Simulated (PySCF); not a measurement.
Gas-phase reaction: 3 SiO2 ⇌ Si3O3 + O3

Computed with PySCF and rigid-rotor harmonic-oscillator thermochemistry at 1 bar. † marks an energy on the PBE0/def2-TZVP geometry and frequencies; other levels use their own. CCSD(T) freezes the core. 6-31G* has spherical d functions here. All species are closed-shell singlets. B3LYP is the form with VWN-RPA correlation. Si3O3: computed as isolated molecules; such fragments, hydroxides, amides, oligomers or adducts are transient or little studied in the gas. CCSD(T) isn't extrapolated to the basis-set limit; its ΔH°(298 K) is 145.7 kJ in def2-SVP and 214.9 kJ in def2-TZVPP. The harmonic model lacks anharmonicity and excited electronic states, which grow with temperature; levels with a mode under 35 cm⁻¹ are left out. Strong static correlation: O3. Soft modes under 120 cm⁻¹ make the harmonic entropy rough for Si3O3. Warning, large T1 diagnostic: O3, SiO2 (CCSD(T)/def2-SVP†).

ΔH° and ΔS° at 298 K: B3LYP/6-31G* 127 kJ, -130 J/K; B3LYP/def2-TZVP† 229 kJ, -126 J/K; CCSD(T)/def2-SVP† 146 kJ, -126 J/K.

### Question
With the heat capacities included, give log10 K (1 bar) at 500, 600, 1000, 1200, 1400 K from B3LYP/6-31G*, B3LYP/def2-TZVP†, CCSD(T)/def2-SVP†.

### Answer
| T (K) | B3LYP/6-31G* | B3LYP/def2-TZVP† | CCSD(T)/def2-SVP† |
|---|---|---|---|
| 500 | -20.1 | -30.6 | -21.8 |
| 600 | -17.8 | -26.5 | -19.3 |
| 1000 | -13.3 | -18.5 | -14.1 |
| 1200 | -12.2 | -16.5 | -12.8 |
| 1400 | -11.4 | -15.0 | -11.9 |
